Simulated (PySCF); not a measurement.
GeH4Se2, SMILES [SeH][GeH2][SeH].

Geometry: PBE0-D3(BJ)/def2-SVP. The structure was generated by enumeration, and PubChem lists no compound with its InChIKey, so it may never have been made. One conformer was computed; it need not be the lowest.

These are PBE/def2-TZVP (PySCF) values and carry that method's errors.

Q: Estimate the frontier levels, gap, dipole moment and polarisability. (Estimate from the structure and the level; the computed values follow.)

A: 
The highest occupied level is -5.82 eV and the lowest empty level is -1.85 eV. The orbital gap is 3.97 eV. The dipole moment comes out as 0.26 D and the quadrupole, principal values (traceless, Buckingham form, about the centre of nuclear charge) comes out as -5.50, 1.94, 3.56 D·Å. The mean static polarisability comes out as 87.9 bohr³ (13.03 Å³) and the polarisability, principal values is 69.9, 80.2, 113.7 bohr³.
